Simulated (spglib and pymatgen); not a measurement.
A powder of LiPt2 is cubic.

Simulated powder pattern, Cu Kα, λ = 1.54184 Å (kinematic, ideal powder, no thermal factors, no anomalous dispersion; the 18 strongest lines at most, above 1 %, up to 2θ = 90°):

```
2θ (°)  I/Imax (%)
------  ----------
20.86          100
40.56           61
42.45           69
49.42           33
54.19           25
65.77           20
72.47           23
76.37           18
86.51          7.5
87.76           28
```

Question: Assign Miller indices and find the cell.

Answer: With 1/d² = (h² + k² + l²)/a², the values of sin²θ stand in the ratios 3 : 11 : 12 : 16 : 19 : 27 : 32 : 35 : 43 : 44. Centring F, a = 7.377 Å, b = 7.377 Å, c = 7.377 Å, α = 90.00°, β = 90.00°, γ = 90.00°. Lines: 20.86° (111), 40.56° (311), 42.45° (222), 49.42° (400), 54.19° (331), 65.77° (511)+(333), 72.47° (440), 76.37° (531), 86.51° (533), 87.76° (622). The structure behind the pattern has space group Fd-3m, origin choice 1 (No. 227); the lines alone need not fix it.

The structure is the DFT-relaxed one (GGA, GGA+U or r2SCAN) of Materials Project entry mp-30764. By spglib and pymatgen, symprec 0.01 Å.
